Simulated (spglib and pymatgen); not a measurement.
# Sb$_{8}$Pd$_{3}$Au: a form to analyse

A powder of Sb8Pd3Au is trigonal.

Simulated powder pattern, Fe Kα, λ = 1.93735 Å (kinematic, ideal powder, no thermal factors, no anomalous dispersion; the 18 strongest lines at most, above 1 %, up to 2θ = 90°):

```json
[
 {"2θ (°)": "29.63", "I/Imax (%)": "12"},
 {"2θ (°)": "34.31", "I/Imax (%)": "59"},
 {"2θ (°)": "38.47", "I/Imax (%)": "100"},
 {"2θ (°)": "38.56", "I/Imax (%)": "54"},
 {"2θ (°)": "42.26", "I/Imax (%)": "17"},
 {"2θ (°)": "42.38", "I/Imax (%)": "55"},
 {"2θ (°)": "42.42", "I/Imax (%)": "47"},
 {"2θ (°)": "49.24", "I/Imax (%)": "22"},
 {"2θ (°)": "49.38", "I/Imax (%)": "22"},
 {"2θ (°)": "58.46", "I/Imax (%)": "36"},
 {"2θ (°)": "58.59", "I/Imax (%)": "75"},
 {"2θ (°)": "58.65", "I/Imax (%)": "35"},
 {"2θ (°)": "64.16", "I/Imax (%)": "21"},
 {"2θ (°)": "64.34", "I/Imax (%)": "13"},
 {"2θ (°)": "66.83", "I/Imax (%)": "17"},
 {"2θ (°)": "67.06", "I/Imax (%)": "16"},
 {"2θ (°)": "67.09", "I/Imax (%)": "18"},
 {"2θ (°)": "85.02", "I/Imax (%)": "12"}
]
```

### Question
What lattice and cell parameters give these lines?

### Answer
Centring R, a = 9.276 Å, b = 9.276 Å, c = 11.406 Å, α = 90.00°, β = 90.00°, γ = 120.00°. Lines: 29.63° (0 2 -2 1), 34.31° (2 0 -2 2), 38.47° (1 1 -2 3)+(2 -1 -1 3), 38.56° (3 -1 -2 1)+(2 1 -3 1), 42.26° (1 0 -1 4), 42.38° (1 2 -3 2)+(3 -2 -1 2), 42.42° (3 0 -3 0), 49.24° (0 2 -2 4), 49.38° (2 2 -4 0), 58.46° (2 0 -2 5), 58.59° (4 -2 -2 3)+(2 2 -4 3), 58.65° (4 0 -4 1), 64.16° (3 -2 -1 5)+(1 2 -3 5), 64.34° (3 2 -5 1)+(5 -2 -3 1), 66.83° (2 -1 -1 6)+(1 1 -2 6), 67.06° (5 -3 -2 2)+(2 3 -5 2), 67.09° (4 1 -5 0)+(1 4 -5 0), 85.02° (2 3 -5 5)+(5 -3 -2 5). The structure behind the pattern has space group R-3, hexagonal axes (No. 148); the lines alone need not fix it.

Structure: Materials Project mp-1219480, relaxed with DFT. Analysis: spglib and pymatgen, 0.01 Å.
